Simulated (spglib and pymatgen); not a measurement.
Data:

```cif
data_Ba6Ir2Lu2O18Ru2
_chemical_formula_sum 'Ba6 Lu2 Ru2 Ir2 O18'
_space_group_name_H-M_alt 'P 1'
_space_group_IT_number 1
_cell_length_a 5.91274
_cell_length_b 5.91274
_cell_length_c 14.57049
_cell_angle_alpha 90.000
_cell_angle_beta 90.000
_cell_angle_gamma 120.000
loop_
_space_group_symop_operation_xyz
  'x, y, z'
loop_
_atom_site_label
_atom_site_type_symbol
_atom_site_fract_x
_atom_site_fract_y
_atom_site_fract_z
_atom_site_occupancy
Ba1 Ba 0.66667 0.33333 0.09160 1
Ba2 Ba 0.33333 0.66667 0.59160 1
Ba3 Ba 0.33333 0.66667 0.90670 1
Ba4 Ba 0.66667 0.33333 0.40670 1
Ba5 Ba 0.00000 0.00000 0.75010 1
Ba6 Ba 0.00000 0.00000 0.25010 1
Lu1 Lu 0.00000 0.00000 0.99900 1
Lu2 Lu 0.00000 0.00000 0.49900 1
Ru1 Ru 0.33333 0.66667 0.16200 1
Ru2 Ru 0.66667 0.33333 0.66200 1
Ir1 Ir 0.66667 0.33333 0.83670 1
Ir2 Ir 0.33333 0.66667 0.33670 1
O1 O 0.82595 0.65190 0.58690 1
O2 O 0.17405 0.82595 0.08690 1
O3 O 0.34810 0.17405 0.58690 1
O4 O 0.17405 0.34810 0.08690 1
O5 O 0.82595 0.17405 0.58690 1
O6 O 0.65190 0.82595 0.08690 1
O7 O 0.17375 0.34750 0.41520 1
O8 O 0.82625 0.17375 0.91520 1
O9 O 0.65250 0.82625 0.41520 1
O10 O 0.82625 0.65250 0.91520 1
O11 O 0.17375 0.82625 0.41520 1
O12 O 0.34750 0.17375 0.91520 1
O13 O 0.51025 0.02050 0.74920 1
O14 O 0.48975 0.51025 0.24920 1
O15 O 0.97950 0.48975 0.74920 1
O16 O 0.48975 0.97950 0.24920 1
O17 O 0.51025 0.48975 0.74920 1
O18 O 0.02050 0.51025 0.24920 1
```

Question: Find the space group, the conventional cell and the occupied Wyckoff positions.

Answer: Hexagonal, point group 6mm, Pearson symbol hP30; the primitive cell holds 30 atoms. Sites, in one of the equivalent choices of origin:

Space group P6₃mc (No. 186); a = b = 5.913 Å, c = 14.570 Å, α = β = 90.00°, γ = 120.00°

| atom | site | symmetry | x | y | z |
|---|---|---|---|---|---|
| Ba | 2b | 3m. | 0.6667 | 0.3333 | 0.0916 |
| Ba | 2b | 3m. | 0.6667 | 0.3333 | 0.4067 |
| Ba | 2a | 3m. | 0.0000 | 0.0000 | 0.2501 |
| Lu | 2a | 3m. | 0.0000 | 0.0000 | 0.4990 |
| Ru | 2b | 3m. | 0.3333 | 0.6667 | 0.1620 |
| Ir | 2b | 3m. | 0.3333 | 0.6667 | 0.3367 |
| O | 6c | .m. | 0.1741 | 0.3481 | 0.0869 |
| O | 6c | .m. | 0.1737 | 0.3475 | 0.4152 |
| O | 6c | .m. | 0.0205 | 0.5102 | 0.2492 |

The structure is the DFT-relaxed one (GGA, GGA+U or r2SCAN) of Materials Project entry mp-1228300. Analysis: spglib and pymatgen, 0.01 Å.
